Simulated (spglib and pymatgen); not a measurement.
```cif
data_P6Pt8Sm4
_chemical_formula_sum 'Sm4 P6 Pt8'
_space_group_name_H-M_alt 'I-4m2'
_space_group_IT_number 119
_space_group_name_Hall 'I -4 -2'
_cell_length_a 4.14466
_cell_length_b 4.14466
_cell_length_c 18.94466
_cell_angle_alpha 90.000
_cell_angle_beta 90.000
_cell_angle_gamma 90.000
loop_
_atom_site_label
_atom_site_type_symbol
_atom_site_symmetry_multiplicity
_atom_site_Wyckoff_symbol
_atom_site_fract_x
_atom_site_fract_y
_atom_site_fract_z
_atom_site_occupancy
Sm1 Sm 4 e 0.00000 0.00000 0.37245 1
P1 P 4 e 0.00000 0.00000 0.07385 1
P2 P 2 c 0.00000 0.50000 0.25000 1
Pt1 Pt 4 e 0.00000 0.00000 0.19606 1
Pt2 Pt 4 f 0.00000 0.50000 0.00057 1
```

### Question
List the strongest reflections for Ag Kα radiation (λ = 0.560885 Å).

### Answer
Simulated powder pattern, Ag Kα, λ = 0.560885 Å (kinematic, ideal powder, no thermal factors, no anomalous dispersion; the 30 strongest lines at most, above 1 %, up to 2θ = 30°):

| 2θ (°) | I/Imax (%) | hkl |
|---|---|---|
| 3.39 | 6.4 | (002) |
| 6.79 | 7.4 | (004) |
| 10.19 | 21 | (006) |
| 10.98 | 15 | (110) |
| 11.50 | 100 | (112) |
| 11.51 | 72 | (105) |
| 12.92 | 79 | (114) |
| 14.22 | 46 | (107) |
| 15.00 | 5.7 | (116) |
| 15.56 | 78 | (200) |
| 17.03 | 11 | (0 0 10) |
| 17.52 | 23 | (118) |
| 18.63 | 18 | (206) |
| 19.39 | 37 | (215) |
| 20.31 | 13 | (1 0 11) |
| 20.72 | 4.9 | (208) |
| 21.13 | 31 | (217) |
| 22.07 | 29 | (220) |
| 23.14 | 18 | (2 0 10) |
| 23.28 | 30 | (1 1 12) |
| 24.36 | 8.5 | (226) |
| 24.95 | 25 | (312) |
| 24.96 | 8.8 | (305) |
| 25.65 | 23 | (314) |
| 25.69 | 13 | (2 1 11) |
| 26.35 | 7.9 | (307) |
| 27.40 | 5.4 | (0 0 16) |
| 28.00 | 10 | (2 2 10) |
| 28.31 | 12 | (318) |
| 29.54 | 10 | (325) |

Coordinates from mp-1219170 of the Materials Project (computed, not measured). By spglib and pymatgen, symprec 0.01 Å.
